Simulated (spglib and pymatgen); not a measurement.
Space group P4/mcc (No. 124); a = b = 6.357 Å, c = 5.334 Å, α = β = γ = 90.00°

| atom | site | symmetry | x | y | z |
|---|---|---|---|---|---|
| Hf | 8m | m.. | 0.1571 | 0.3310 | 0.0000 |
| Co | 2a | 422 | 0.0000 | 0.0000 | 0.2500 |
| P | 2c | 422 | 0.5000 | 0.5000 | 0.2500 |

Problem. Decompose the zone-centre vibrations into irreducible representations and say which are IR or Raman active.

Solution. Point group 4/mmm, 12 atoms in the primitive cell, 36 modes. Γ = 2A1g + 4A2g + 2B1g + 2B2g + 4Eg + A1u + 3A2u + B1u + B2u + 6Eu. Acoustic: A2u + Eu. IR active: 2A2u + 5Eu. Raman active: 2A1g + 2B1g + 2B2g + 4Eg. Silent: 4A2g + A1u + B1u + B2u. (Labels as in phonopy's character tables, standard setting.)

Coordinates from mp-1103031 of the Materials Project (computed, not measured). (spglib and pymatgen; tolerance 0.01 Å.)
